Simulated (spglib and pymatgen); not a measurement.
Space group Pnma (No. 62); a = 11.7596 Å, b = 8.7918 Å, c = 7.8274 Å, α = 90.00°, β = 90.00°, γ = 90.00°

```tsv
atom	site	symmetry	x	y	z
Ce	8d	1	0.0675	0.0356	0.7004
Ce	4c	.m.	0.4976	0.2500	0.4746
Ce	4c	.m.	0.2051	0.7500	0.3694
Ce	4c	.m.	0.2113	0.2500	0.3466
Ge	8d	1	0.1730	0.5048	0.0781
Ru	4c	.m.	0.4771	0.2500	0.0786
```

Q: Generate every atomic position in the conventional cell.

A: 32 atoms, in fractional coordinates:

```tsv
atom	x	y	z
Ce	0.0675	0.0356	0.7004
Ce	0.0675	0.4644	0.7004
Ce	0.4325	0.5356	0.2004
Ce	0.4325	0.9644	0.2004
Ce	0.5675	0.0356	0.7996
Ce	0.5675	0.4644	0.7996
Ce	0.9325	0.5356	0.2996
Ce	0.9325	0.9644	0.2996
Ce	0.0024	0.7500	0.9746
Ce	0.4976	0.2500	0.4746
Ce	0.5024	0.7500	0.5254
Ce	0.9976	0.2500	0.0254
Ce	0.2051	0.7500	0.3694
Ce	0.2949	0.2500	0.8694
Ce	0.7051	0.7500	0.1306
Ce	0.7949	0.2500	0.6306
Ce	0.2113	0.2500	0.3466
Ce	0.2887	0.7500	0.8466
Ce	0.7113	0.2500	0.1534
Ce	0.7887	0.7500	0.6534
Ge	0.1730	0.5048	0.0781
Ge	0.1730	0.9952	0.0781
Ge	0.3270	0.0048	0.5781
Ge	0.3270	0.4952	0.5781
Ge	0.6730	0.5048	0.4219
Ge	0.6730	0.9952	0.4219
Ge	0.8270	0.0048	0.9219
Ge	0.8270	0.4952	0.9219
Ru	0.0229	0.7500	0.5786
Ru	0.4771	0.2500	0.0786
Ru	0.5229	0.7500	0.9214
Ru	0.9771	0.2500	0.4214
```

The structure is the DFT-relaxed one (GGA, GGA+U or r2SCAN) of Materials Project entry mp-21651. By spglib and pymatgen, symprec 0.01 Å.
